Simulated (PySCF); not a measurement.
trifluoroiodomethane (CF$_{3}$I), singlet, at a GFN2-xTB geometry (all electrons, no relativity). Base run: B3LYP/3-21G run with PySCF.

The PySCF input:
```python
from pyscf import gto, scf, dft

mol = gto.M(
    atom='''
F    -1.66535810    1.18875203   -0.23640787
C    -1.18219702   -0.02355094   -0.03090795
F    -1.66741670   -0.47662579    1.11129972
F    -1.60546198   -0.81050249   -1.00399960
I     0.97240214    0.01937154    0.02542297
''',
    basis='3-21g',
    verbose=4,
)

mf = dft.RKS(mol)
mf.xc = 'b3lyp'
mf.kernel()
```

The base run was repeated with changes; each row names its change, and settings that it needs were set with it.

```
change                                                                                   basis functions       E (Eh)  HOMO (eV)  HOMO-LUMO gap (eV)  dipole (D)
---------------------------------------------------------------------------------------  ---------------  -----------  ---------  ------------------  ----------
base                                                                                                  67  -7225.78437      -7.69                6.01        0.41
basis = jorge-DZP-DKH; relativity = none                                                             108  -7181.95059      -8.13                5.97        0.48
basis = x2c-SVPall; relativity = spin-free X2C; nucleus = Gaussian (with nucmod='G')                  92  -7452.53557      -7.79                6.02        0.75
basis = ANO-RCC-VDZP; relativity = spin-free X2C                                                      99  -7453.75360      -8.03                5.89        1.02
basis = x2c-SVPall; relativity = spin-free X2C                                                        92  -7452.71405      -7.79                6.02        0.75
basis = ANO-RCC-VDZP; relativity = none                                                               99  -7015.29881      -8.97                6.36        0.02
basis = x2c-SVPall; relativity = none                                                                 92  -7064.95742      -8.86                6.57        0.36
basis = jorge-DZP-DKH; relativity = spin-free X2C; nucleus = Gaussian (with nucmod='G')              108  -7447.90001      -7.93                5.83        0.71
basis = ANO-RCC-VDZP; relativity = spin-free X2C; nucleus = Gaussian (with nucmod='G')                99  -7453.51509      -8.03                5.89        1.02
basis = jorge-DZP-DKH; relativity = spin-free X2C                                                    108  -7448.10229      -7.93                5.83        0.71
```

Totals shift with the method and basis; they matter in differences.

Basis sets contracted for a relativistic Hamiltonian are a mismatch without it, so the rows without relativity aren't non-relativistic limits. No row has spin-orbit coupling; sets with core potentials leave out the core electrons.
